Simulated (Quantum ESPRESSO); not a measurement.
# S on fcc sites of Ti(0001): a series in the coverage, part 3 of 9

Wanted: a table for S on fcc sites of Ti(0001) against the coverage, and what can be fitted to it.

Quantum ESPRESSO 7.5; plane-wave DFT, PBE, GBRV ultrasoft pseudopotentials.

So far. Step 2 (Relaxing cell and ions of the reference):  The last row is no step: it is a fresh SCF in the final cell with a new plane-wave basis, +0 meV from the row before.

**5. Relaxing the ions, 0 ML**

What the set-up leaves free in this member is relaxed.

System of this step: Ti(0001), 3 layers, 1 sites a cell. The cell holds 3 atoms: 3 Ti. Cell: a = 2.939 Å, b = 2.939 Å, c = 18.526 Å, α = 90.0°, β = 90.0°, γ = 60.0°. It derives from Ti. Vacuum lies along c.

m0.relax.in reads:

```
&control
  prefix = 'm0.relax'
  outdir = './out'
  pseudo_dir = './pseudo'
  nstep = 70
  forc_conv_thr = 0.0015
  calculation = 'relax'
/
&system
  ibrav = 0
  nat = 3
  ntyp = 1
  ecutwfc = 40
  ecutrho = 200
  occupations = 'smearing'
  smearing = 'mv'
  degauss = 0.02
/
&electrons
  conv_thr = 1e-07
  mixing_beta = 0.3
  electron_maxstep = 120
  mixing_mode = 'local-TF'
/
&ions
/
ATOMIC_SPECIES
  Ti  47.8670  ti_pbe_v1.4.uspp.F.UPF
CELL_PARAMETERS angstrom
  2.93930890900000 0.00000000000000 0.00000000000000
  1.46965445450000 2.54551618476392 0.00000000000000
  0.00000000000000 0.00000000000000 18.52617388046125
ATOMIC_POSITIONS crystal
  Ti  0.000000000000 0.000000000000 0.374640077925
  Ti  0.666666666700 0.666666666700 0.500000000000 0 0 0
  Ti  0.000000000000 0.000000000000 0.625359922075
K_POINTS automatic
  9 9 1 0 0 0
```

On the command line:

```sh
> OMP_NUM_THREADS=1 mpirun -n 16 pw.x -nk 4 -in m0.relax.in > m0.relax.out
```

What it wrote:

```text
[banner, memory and clock lines left out]
Program PWSCF v.7.5 starts

          URL

     Message from routine setup:
     using ibrav=0 with symmetry is DISCOURAGED, use correct ibrav instead

     bravais-lattice index     =            0
     lattice parameter (alat)  =       5.5545  a.u.
     unit-cell volume          =     935.4131 (a.u.)^3
     number of atoms/cell      =            3
     number of atomic types    =            1
     number of electrons       =        36.00
     number of Kohn-Sham states=           22
     kinetic-energy cutoff     =      40.0000  Ry
     charge density cutoff     =     200.0000  Ry
     scf convergence threshold =      1.0E-07
     mixing beta               =       0.3000
     number of iterations used =            8  local-TF  mixing
     energy convergence thresh.=      1.0E-04
     force convergence thresh. =      1.5E-03
     Exchange-correlation=  SLA  PW   PBX  PBC
                           (   1   4   3   4   0   0   0)
     nstep                     =           70

     celldm(1)=   5.554489  celldm(2)=   0.000000  celldm(3)=   0.000000
     celldm(4)=   0.000000  celldm(5)=   0.000000  celldm(6)=   0.000000

     crystal axes: (cart. coord. in units of alat)
               a(1) = (   1.000000   0.000000   0.000000 )
               a(2) = (   0.500000   0.866025   0.000000 )
               a(3) = (   0.000000   0.000000   6.302901 )

     reciprocal axes: (cart. coord. in units 2 pi/alat)
               b(1) = (  1.000000 -0.577350  0.000000 )
               b(2) = (  0.000000  1.154701  0.000000 )
               b(3) = (  0.000000  0.000000  0.158657 )

     PseudoPot. # 1 for Ti read from file:
     ./pseudo/ti_pbe_v1.4.uspp.F.UPF
     Pseudo is Ultrasoft + core correction, Zval = 12.0
     Generated by new atomic code, or converted to UPF format
     Using radial grid of  851 points,  6 beta functions with:
                l(1) =   0
                l(2) =   0
                l(3) =   1
                l(4) =   1
                l(5) =   2
                l(6) =   2
     Q(r) pseudized with  6 coefficients,  rinner =    1.000   1.000   1.000
                                                       1.000   1.000

     atomic species   valence    mass     pseudopotential
     Ti               12.00    47.86700     Ti( 1.00)

     12 Sym. Ops. (no inversion) found

   Cartesian axes

     site n.     atom                  positions (alat units)
         1        Ti     tau(   1) = (   0.0000000   0.0000000   2.3613194  )
         2        Ti     tau(   2) = (   1.0000000   0.5773503   3.1514506  )
         3        Ti     tau(   3) = (   0.0000000   0.0000000   3.9415819  )

     number of k points=    12  Marzari-Vanderbilt smearing, width (Ry)=  0.0200
                       cart. coord. in units 2pi/alat
        k(    1) = (   0.0000000   0.0000000   0.0000000), wk =   0.0246914
        k(    2) = (   0.0000000   0.1283001   0.0000000), wk =   0.1481481
        k(    3) = (   0.0000000   0.2566001   0.0000000), wk =   0.1481481
        k(    4) = (   0.0000000   0.3849002   0.0000000), wk =   0.1481481
        k(    5) = (   0.0000000   0.5132002   0.0000000), wk =   0.1481481
        k(    6) = (   0.1111111   0.1924501   0.0000000), wk =   0.1481481
        k(    7) = (   0.1111111   0.3207501   0.0000000), wk =   0.2962963
        k(    8) = (   0.1111111   0.4490502   0.0000000), wk =   0.2962963
        k(    9) = (   0.1111111  -0.5773503   0.0000000), wk =   0.1481481
        k(   10) = (   0.2222222   0.3849002   0.0000000), wk =   0.1481481
        k(   11) = (   0.2222222  -0.6415003   0.0000000), wk =   0.2962963
        k(   12) = (   0.3333333  -0.5773503   0.0000000), wk =   0.0493827

     Dense  grid:    44773 G-vectors     FFT dimensions: (  25,  25, 160)

     Smooth grid:    32025 G-vectors     FFT dimensions: (  24,  24, 144)

     Check: negative core charge=   -0.000004

     Initial potential from superposition of free atoms

     starting charge      32.9999, renormalised to      36.0000

     negative rho (up, down):  9.425E-03 0.000E+00
     Starting wfcs are   30 randomized atomic wfcs

     per-process dynamical memory:    13.9 Mb

     Self-consistent Calculation

     iteration #  1     ecut=    40.00 Ry     beta= 0.30
     Davidson diagonalization with overlap
     ethr =  1.00E-02,  avg # of iterations =  4.9

     negative rho (up, down):  1.284E-02 0.000E+00

     total energy              =    -357.92526557 Ry
     estimated scf accuracy    <       2.00622261 Ry

     iteration #  2     ecut=    40.00 Ry     beta= 0.30
     Davidson diagonalization with overlap
     ethr =  5.57E-03,  avg # of iterations =  1.2

     negative rho (up, down):  3.068E-02 0.000E+00

     total energy              =    -357.23482655 Ry
     estimated scf accuracy    <       1.14433806 Ry

     iteration #  3     ecut=    40.00 Ry     beta= 0.30
     Davidson diagonalization with overlap
     ethr =  3.18E-03,  avg # of iterations =  3.4

     negative rho (up, down):  2.553E-02 0.000E+00

     total energy              =    -357.58683382 Ry
     estimated scf accuracy    <       0.26618358 Ry

     iteration #  4     ecut=    40.00 Ry     beta= 0.30
     Davidson diagonalization with overlap
     ethr =  7.39E-04,  avg # of iterations =  2.2

     negative rho (up, down):  2.197E-02 0.000E+00

     total energy              =    -357.60774080 Ry
     estimated scf accuracy    <       0.03312078 Ry

     iteration #  5     ecut=    40.00 Ry     beta= 0.30
     Davidson diagonalization with overlap
     ethr =  9.20E-05,  avg # of iterations =  5.8

     negative rho (up, down):  1.888E-02 0.000E+00

     total energy              =    -357.61236548 Ry
     estimated scf accuracy    <       0.00222283 Ry

     iteration #  6     ecut=    40.00 Ry     beta= 0.30
     Davidson diagonalization with overlap
     ethr =  6.17E-06,  avg # of iterations =  6.0

     negative rho (up, down):  1.794E-02 0.000E+00

     total energy              =    -357.61275293 Ry
     estimated scf accuracy    <       0.00697606 Ry

     iteration #  7     ecut=    40.00 Ry     beta= 0.30
     Davidson diagonalization with overlap
     ethr =  6.17E-06,  avg # of iterations =  3.8

     negative rho (up, down):  1.781E-02 0.000E+00

     total energy              =    -357.61305463 Ry
     estimated scf accuracy    <       0.00257151 Ry

     iteration #  8     ecut=    40.00 Ry     beta= 0.30
     Davidson diagonalization with overlap
     ethr =  6.17E-06,  avg # of iterations =  1.0

     negative rho (up, down):  1.387E-02 0.000E+00

[...]
ethr =  1.95E-07,  avg # of iterations =  5.8

     negative rho (up, down):  4.653E-03 0.000E+00

     total energy              =    -357.61477710 Ry
     estimated scf accuracy    <       0.00002041 Ry

     iteration #  8     ecut=    40.00 Ry     beta= 0.30
     Davidson diagonalization with overlap
     ethr =  5.67E-08,  avg # of iterations =  4.6

     negative rho (up, down):  4.898E-03 0.000E+00

     total energy              =    -357.61477553 Ry
     estimated scf accuracy    <       0.00003019 Ry

     iteration #  9     ecut=    40.00 Ry     beta= 0.30
     Davidson diagonalization with overlap
     ethr =  5.67E-08,  avg # of iterations =  2.9

     negative rho (up, down):  5.166E-03 0.000E+00

     total energy              =    -357.61477846 Ry
     estimated scf accuracy    <       0.00005916 Ry

     iteration # 10     ecut=    40.00 Ry     beta= 0.30
     Davidson diagonalization with overlap
     ethr =  5.67E-08,  avg # of iterations =  1.4

     negative rho (up, down):  5.163E-03 0.000E+00

     total energy              =    -357.61477878 Ry
     estimated scf accuracy    <       0.00000900 Ry

     iteration # 11     ecut=    40.00 Ry     beta= 0.30
     Davidson diagonalization with overlap
     ethr =  2.50E-08,  avg # of iterations =  4.2

     negative rho (up, down):  5.206E-03 0.000E+00

     total energy              =    -357.61477995 Ry
     estimated scf accuracy    <       0.00000309 Ry

     iteration # 12     ecut=    40.00 Ry     beta= 0.30
     Davidson diagonalization with overlap
     ethr =  8.60E-09,  avg # of iterations =  1.4

     negative rho (up, down):  5.231E-03 0.000E+00

     total energy              =    -357.61477981 Ry
     estimated scf accuracy    <       0.00000228 Ry

     iteration # 13     ecut=    40.00 Ry     beta= 0.30
     Davidson diagonalization with overlap
     ethr =  6.33E-09,  avg # of iterations =  1.8

     negative rho (up, down):  5.232E-03 0.000E+00

     total energy              =    -357.61477988 Ry
     estimated scf accuracy    <       0.00000019 Ry

     iteration # 14     ecut=    40.00 Ry     beta= 0.30
     Davidson diagonalization with overlap
     ethr =  5.14E-10,  avg # of iterations =  4.6

     negative rho (up, down):  5.237E-03 0.000E+00

     total energy              =    -357.61477992 Ry
     estimated scf accuracy    <       0.00000007 Ry

     iteration # 15     ecut=    40.00 Ry     beta= 0.30
     Davidson diagonalization with overlap
     ethr =  1.93E-10,  avg # of iterations =  2.2

     negative rho (up, down):  5.239E-03 0.000E+00

     total energy              =    -357.61477992 Ry
     estimated scf accuracy    <          9.4E-09 Ry

     iteration # 16     ecut=    40.00 Ry     beta= 0.30
     Davidson diagonalization with overlap
     ethr =  2.61E-11,  avg # of iterations =  4.6

     negative rho (up, down):  5.239E-03 0.000E+00

     End of self-consistent calculation

          k = 0.0000 0.0000 0.0000 (  4043 PWs)   bands (ev):

   -54.4056 -54.3922 -54.0761 -30.9062 -30.7364 -30.3697 -30.3697 -30.3608
   -30.3608 -30.1963 -30.0874 -30.0874  -3.1081  -1.7062  -0.4629   2.3246
     2.3903   3.1453   3.1453   3.1798   3.1798   3.3358

          k = 0.0000 0.1283 0.0000 (  4027 PWs)   bands (ev):

   -54.3960 -54.3839 -54.0691 -30.8867 -30.7357 -30.4283 -30.4241 -30.3841
   -30.3735 -30.1876 -30.1361 -30.0983  -2.7722  -1.3856  -0.1668   2.2067
     2.4367   2.7464   2.8878   3.1639   3.3091   3.3714

          k = 0.0000 0.2566 0.0000 (  4018 PWs)   bands (ev):

   -54.3714 -54.3627 -54.0513 -30.8378 -30.7411 -30.5749 -30.5602 -30.4204
   -30.4053 -30.2503 -30.1875 -30.1258  -1.8626  -0.5691   0.5306   1.8507
     1.9752   2.3729   2.4987   2.9419   3.3822   3.5211

          k = 0.0000 0.3849 0.0000 (  3990 PWs)   bands (ev):

   -54.3432 -54.3386 -54.0312 -30.8105 -30.7736 -30.7054 -30.6951 -30.4612
   -30.4414 -30.3579 -30.2029 -30.1572  -0.7358   0.1251   0.7996   1.5271
     1.5372   2.4091   2.5116   3.1341   3.3327   3.3821

          k = 0.0000 0.5132 0.0000 (  3974 PWs)   bands (ev):

   -54.3247 -54.3228 -54.0180 -30.8704 -30.8381 -30.7720 -30.6876 -30.4876
   -30.4647 -30.4100 -30.2197 -30.1776  -0.0115   0.2025   0.5168   1.3063
     1.4811   2.4980   3.0732   3.2356   3.5924   3.8403

          k = 0.1111 0.1925 0.0000 (  4027 PWs)   bands (ev):

   -54.3788 -54.3691 -54.0567 -30.8521 -30.7376 -30.5280 -30.5138 -30.4164
   -30.4018 -30.2108 -30.1848 -30.1233  -2.1443  -0.8035   0.3582   1.9626
     2.1877   2.4367   2.4826   2.9174   3.4525   3.6005

          k = 0.1111 0.3208 0.0000 (  4010 PWs)   bands (ev):

   -54.3525 -54.3465 -54.0377 -30.8054 -30.7522 -30.6552 -30.6466 -30.4689
   -30.4499 -30.3091 -30.1931 -30.1635  -1.0835   0.0483   1.0148   1.6320
     1.7233   2.0671   2.2713   2.8139   3.3340   3.5871

          k = 0.1111 0.4491 0.0000 (  3985 PWs)   bands (ev):

   -54.3291 -54.3265 -54.0211 -30.8274 -30.7963 -30.7466 -30.6926 -30.5123
   -30.4929 -30.3818 -30.2091 -30.1970  -0.0938   0.3865   0.8692   1.4912
     1.5222   2.3355   2.5964   3.0600   3.3476   3.3602

          k = 0.1111-0.5774 0.0000 (  3972 PWs)   bands (ev):

   -54.3198 -54.3186 -54.0145 -30.8628 -30.8333 -30.7708 -30.6775 -30.5290
   -30.5102 -30.4061 -30.2177 -30.2098   0.2892   0.3637   0.6347   1.4229
     1.5231   2.4581   2.9970   3.0024   3.4037   3.6916

          k = 0.2222 0.3849 0.0000 (  3992 PWs)   bands (ev):

   -54.3308 -54.3280 -54.0223 -30.7947 -30.7663 -30.7232 -30.6876 -30.5452
   -30.5299 -30.3543 -30.2259 -30.2023  -0.0678   0.6213   1.3937   1.4595
     1.7932   1.9873   2.0617   2.6138   3.2493   3.3450

          k = 0.2222-0.6415 0.0000 (  3973 PWs)   bands (ev):

   -54.3166 -54.3158 -54.0122 -30.8085 -30.7854 -30.7509 -30.6703 -30.6035
   -30.5963 -30.3846 -30.2691 -30.2115   0.6455   0.7293   1.1109   1.5253
     1.8607   2.1662   2.5663   2.7464   2.9867   3.0747

          k = 0.3333-0.5774 0.0000 (  3978 PWs)   bands (ev):

   -54.3117 -54.3116 -54.0087 -30.7652 -30.7607 -30.7187 -30.6822 -30.6804
   -30.6587 -30.3785 -30.3125 -30.2126   0.9204   1.1299   1.1412   1.5374
     1.9841   2.2944   2.5360   2.6116   2.6732   2.8217

     the Fermi energy is     2.4524 ev

!    total energy              =    -357.61477993 Ry
     estimated scf accuracy    <          1.0E-09 Ry
     smearing contrib. (-TS)   =      -0.00257436 Ry
     internal energy E=F+TS    =    -357.61220556 Ry

     The total energy is F=E-TS. E is the sum of the following terms:
     one-electron contribution =   -1630.11036617 Ry
     hartree contribution      =     812.61204011 Ry
     xc contribution           =     -54.01264341 Ry
     ewald contribution        =     513.89876390 Ry

     convergence has been achieved in  16 iterations

     negative rho (up, down):  5.239E-03 0.000E+00

     Forces acting on atoms (cartesian axes, Ry/au):

     atom    1 type  1   force =     0.00000000    0.00000000    0.00005361
     atom    2 type  1   force =     0.00000000    0.00000000    0.00000000
     atom    3 type  1   force =     0.00000000    0.00000000   -0.00005361

     Total force =     0.000076     Total SCF correction =     0.000053
     SCF correction compared to forces is large: reduce conv_thr to get better values
     Energy error            =      8.6E-05 Ry
     Gradient error          =      5.4E-05 Ry/Bohr

     bfgs converged in   7 scf cycles and   6 bfgs steps
     (criteria: energy <  1.0E-04 Ry, force <  1.5E-03 Ry/Bohr)

     End of BFGS Geometry Optimization

     Final energy             =    -357.6147799262 Ry

     File ./out/m0.relax.bfgs deleted, as requested
Begin final coordinates

ATOMIC_POSITIONS (crystal)
Ti               0.0000000000       -0.0000000000        0.3796369122
Ti               0.6666666667        0.6666666667        0.5000000000    0   0   0
Ti               0.0000000000       -0.0000000000        0.6203630878
End final coordinates

     XML data file, charge density, pseudopotentials, collected wavefunctions

                                        0.00s GPU  (    1707 calls)
```

It took 28 s on 16 MPI ranks of Arm Neoverse V1, shared host; peak memory 0.88 GiB.

Step by step:

```
step  energy less that of the first step (eV)  largest force (eV/Å)
   1                                   0.0000                0.3741
   2                                  -0.0056                0.3501
   3                                  -0.0113                0.3206
   4                                  -0.0189                0.2747
   5                                  -0.0279                0.1984
   6                                  -0.0357                0.0714
   7                                  -0.0368                0.0014
```

The atoms that moved most (Å):

```
atom     dx     dy      dz  length
 Ti1  0.000  0.000   0.093   0.093
 Ti3  0.000  0.000  -0.093   0.093
```

The relaxed structure:

```cif
data_structure
_symmetry_space_group_name_H-M 'P 1'
_symmetry_Int_Tables_number 1
_cell_length_a 2.9393
_cell_length_b 2.9393
_cell_length_c 18.5262
_cell_angle_alpha 90.000
_cell_angle_beta 90.000
_cell_angle_gamma 60.000
_cell_volume 138.61
loop_
_atom_site_label
_atom_site_type_symbol
_atom_site_fract_x
_atom_site_fract_y
_atom_site_fract_z
_atom_site_occupancy
Ti1 Ti 0.00000 0.00000 0.37964 1
Ti2 Ti 0.66667 0.66667 0.50000 1
Ti3 Ti 0.00000 0.00000 0.62036 1
```

The relaxation lowers the energy by 12 meV an atom. On the free atoms the largest force ends at 0.001 eV/Å.

This step gave:

```
free energy  : -4865.5970 eV
Fermi energy : 2.452 eV
```

[end of part 3 of 9]

[Logs are printed without paths, hosts, clocks, repeated set-up lines and the standing remarks that a program may print on its own settings, such as how far it seeks lower states.]

[Hosts, paths, dates, database ids (printed as entryN), source tags and the programs' standing remarks are cut or masked in the printed files.]

[Maps of the electrostatic potential energy from the unnamed code leave out the sawtooth potential of an applied field or a dipole correction, so their vacuum need not be flat; planar profiles and work functions include it.]
